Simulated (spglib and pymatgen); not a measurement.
## Be$_{12}$V: one structure

This cell was written in a non-standard basis with a shifted origin.

```cif
data_Be12V
_chemical_formula_sum 'Be12 V1'
_space_group_name_H-M_alt 'P 1'
_space_group_IT_number 1
_cell_length_a 8.32569
_cell_length_b 5.51025
_cell_length_c 4.14526
_cell_angle_alpha 112.095
_cell_angle_beta 60.140
_cell_angle_gamma 139.067
loop_
_space_group_symop_operation_xyz
  'x, y, z'
loop_
_atom_site_label
_atom_site_type_symbol
_atom_site_fract_x
_atom_site_fract_y
_atom_site_fract_z
_atom_site_occupancy
Be1 Be 0.78591 0.90504 0.75112 1
Be2 Be 0.92220 0.60202 0.46332 1
Be3 Be 0.92220 0.90504 0.11483 1
Be4 Be 0.78591 0.32944 0.96332 1
Be5 Be 0.22522 0.90504 0.81181 1
Be6 Be 0.07371 0.40504 0.46332 1
Be7 Be 0.22522 0.20806 0.46332 1
Be8 Be 0.36151 0.90504 0.17552 1
Be9 Be 0.57371 0.40504 0.96332 1
Be10 Be 0.36151 0.48064 0.96332 1
Be11 Be 0.07371 0.40504 0.96332 1
Be12 Be 0.57371 0.40504 0.46332 1
V1 V 0.57371 0.90504 0.46332 1
```

Reduce this cell to its standard setting and name the space group.

Tetragonal, point group 4/mmm, Pearson symbol tI26; the primitive cell holds 13 atoms. Sites, in one of the equivalent choices of origin:

Space group I4/mmm (No. 139); a = b = 7.220 Å, c = 4.145 Å, α = β = γ = 90.00°

```csv
atom,site,symmetry,x,y,z
Be,8j,m2m.,0.0000,0.2122,0.5000
Be,8i,m2m.,0.0000,0.3485,0.0000
Be,8f,..2/m,0.2500,0.2500,0.2500
V,2a,4/mmm,0.0000,0.0000,0.0000
```

Structure: Materials Project mp-571438, relaxed with DFT. Analysis: spglib and pymatgen, 0.01 Å.
